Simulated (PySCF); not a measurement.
Gas-phase reaction: GaNH2 + 4 CH4 → GaH3.NH3 + 4 CH3

Energies from PySCF (xtb for GFN2), thermal terms from the rigid-rotor harmonic-oscillator model, ideal gas at 1 bar. † marks an energy on the PBE0/def2-TZVP geometry and frequencies; other levels use their own. CCSD(T) freezes the core. 6-31G* has spherical d functions here. Open shells (unrestricted): CH3 (multiplicity 2); the rest are closed-shell singlets. GFN2 has no spin-polarisation term. Ga: all electrons, no relativistic terms. Adducts (GaH3.NH3) have no counterpoise correction, and HF, PBE, BLYP, B3LYP and PBE0 lack dispersion. GaNH2, GaH3.NH3: computed as isolated molecules; such fragments, hydroxides, amides, oligomers or adducts are transient or little studied in the gas. CCSD(T) isn't extrapolated to the basis-set limit; its ΔH°(298 K) is 754.2 kJ in def2-SVP and 764.1 kJ in def2-TZVPP. The harmonic model lacks anharmonicity and excited electronic states, which grow with temperature; levels with a mode under 35 cm⁻¹ are left out. Soft modes under 120 cm⁻¹ make the harmonic entropy rough for GaH3.NH3.

ΔH° and ΔS° at 298 K: CCSD(T)/def2-SVP† 754 kJ, 66 J/K; GFN2-xTB 1087 kJ, 69 J/K; HF/6-31G* 545 kJ, 81 J/K.

**Question.** With the heat capacities included, give log10 K (1 bar) at 600, 1200, 1400, 2000, 2500 K from CCSD(T)/def2-SVP†, GFN2-xTB, HF/6-31G*.

**Answer.** 
```tsv
T (K)	CCSD(T)/def2-SVP†	GFN2-xTB	HF/6-31G*
600	-61.7	-90.5	-42.7
1200	-28.0	-42.0	-17.8
1400	-23.1	-35.0	-14.2
2000	-14.2	-22.3	-7.6
2500	-10.1	-16.4	-4.5
```
